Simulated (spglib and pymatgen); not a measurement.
## TaSb₂ in C2/m

Space group C2/m (No. 12); a = 10.2753 Å, b = 3.6978 Å, c = 8.3580 Å, α = 90.00°, β = 120.53°, γ = 90.00°

| atom | site | symmetry | x | y | z |
|---|---|---|---|---|---|
| Ta | 4i | m | 0.1511 | 0.0000 | 0.1890 |
| Sb | 4i | m | 0.1483 | 0.0000 | 0.5353 |
| Sb | 4i | m | 0.4046 | 0.0000 | 0.1103 |

### Question
Do the factor-group analysis of the Γ-point phonons.

### Answer
Point group 2/m, 6 atoms in the primitive cell, 18 modes. Γ = 6Ag + 3Bg + 3Au + 6Bu. Acoustic: Au + 2Bu. IR active: 2Au + 4Bu. Raman active: 6Ag + 3Bg. Silent: none. (Labels as in phonopy's character tables, standard setting.)

The structure is the DFT-relaxed one (GGA, GGA+U or r2SCAN) of Materials Project entry mp-11697. By spglib and pymatgen, symprec 0.01 Å.
